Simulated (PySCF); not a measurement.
Gas-phase reaction: AlClF + F = AlClF₂

Computed with PySCF (xtb for GFN2) and rigid-rotor harmonic-oscillator thermochemistry at 1 bar. The comparison is the NASA 1993 polynomial table, which mixes measured and estimated data. After a fit of one offset per element over all species, the range-separated, M06-2X, PBE0/def2-QZVP and CCSD(T)/def2-TZVPP enthalpies, where run, lie to one side of the table for AlClF (+54 kJ/mol): a fault of the table's entry, another state or a shared error of the levels is possible; this was not checked at source. † marks an energy on the PBE0/def2-TZVP geometry and frequencies; other levels use their own. MP2 freezes the core. Open shells (unrestricted): AlClF (multiplicity 2), F (multiplicity 2, electronic degeneracy 6); the rest are closed-shell singlets. GFN2 has no spin-polarisation term. Spin-orbit splitting is ignored; it lowers the true energy and changes the entropy of F. For this reaction the table lies outside the span of B3LYP, CCSD(T), M06-2X, MP2, PBE0, r2SCAN, ωB97M-V, ωB97X-V in their largest bases here; which side is off was not settled. MP2 isn't extrapolated to the basis-set limit; its ΔH°(298 K) is -642.4 kJ in def2-SVP and -666.4 kJ in def2-TZVPP. The harmonic model lacks anharmonicity and excited electronic states, which grow with temperature; levels with a mode under 35 cm⁻¹ are left out. The table's entry may be an old estimate for AlClF, AlClF₂ (not checked at source).

log10 K (1 bar standard state):

```csv
T (K),table,GFN2-xTB,HF/def2-TZVP†,MP2/def2-SVP†,MP2/def2-TZVPP†
600,43.7,46.8,34.3,48.3,50.4
800,30.9,33.2,23.8,34.3,35.9
1400,14.4,15.7,10.4,16.4,17.3
1600,11.7,12.8,8.1,13.4,14.2
2000,7.8,8.8,5.0,9.2,9.8
```
Ten kJ in ΔG° is worth 0.87 decades in K at 600 K and 0.26 at 2000 K.
